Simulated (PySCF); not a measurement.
Gas-phase reaction: 3 (CH₃)₂Si → (CH₃)₂SiH₂ + Si₂H₆ + 2 C₂H₂ (acetylene)

Method: PySCF energies plus ideal-gas RRHO corrections (1 bar). † marks an energy on the PBE0/def2-TZVP geometry and frequencies; other levels use their own. 6-31G* has spherical d functions here. All species are closed-shell singlets. B3LYP is the form with VWN-RPA correlation. (CH₃)₂Si: computed as isolated molecules; such fragments, hydroxides, amides, oligomers or adducts are transient or little studied in the gas.

```tsv
level	ΔH°(298 K), kJ
B3LYP/6-31G*	49
B3LYP/def2-TZVP†	1
HF/def2-TZVP†	___
PBE/def2-TZVP†	___
PBE0/def2-QZVP†	___
PBE0/def2-TZVP	___
ωB97M-V/def2-TZVP†	44
ωB97X-V/def2-TZVP†	15
```

**Question.** Some entries are withheld; supply them.

**Answer.** 
- HF/def2-TZVP†, ΔH°(298 K), kJ: -57
- PBE/def2-TZVP†, ΔH°(298 K), kJ: 44
- PBE0/def2-QZVP†, ΔH°(298 K), kJ: 52
- PBE0/def2-TZVP, ΔH°(298 K), kJ: 48
